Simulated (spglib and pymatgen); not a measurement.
# CsSmS$_{2}$: a form to analyse

```
CELL_PARAMETERS angstrom
      2.08645     1.20461     8.10494
     -2.08645     1.20461     8.10494
      0.00000    -2.40922     8.10494
ATOMIC_POSITIONS crystal
  Cs 0.00000 0.00000 0.00000
  Sm 0.50000 0.50000 0.50000
  S  0.77171 0.77171 0.77171
  S  0.22829 0.22829 0.22829
```

Problem. Give the reciprocal lattice vectors (with 2π) and the volume of the Brillouin zone.

Solution. rows in 1/Å:
```
 1.5057   0.8693   0.2584
-1.5057   0.8693   0.2584
 0.0000  -1.7387   0.2584
```

Zone volume 2.029 Å⁻³.

Problem. Reduce the Γ-centred 10×10×10 Monkhorst–Pack mesh by symmetry and time reversal: how many points are left?

Solution. 116 of 1000.

Structure: Materials Project mp-9082, relaxed with DFT. By spglib and pymatgen, symprec 0.01 Å.
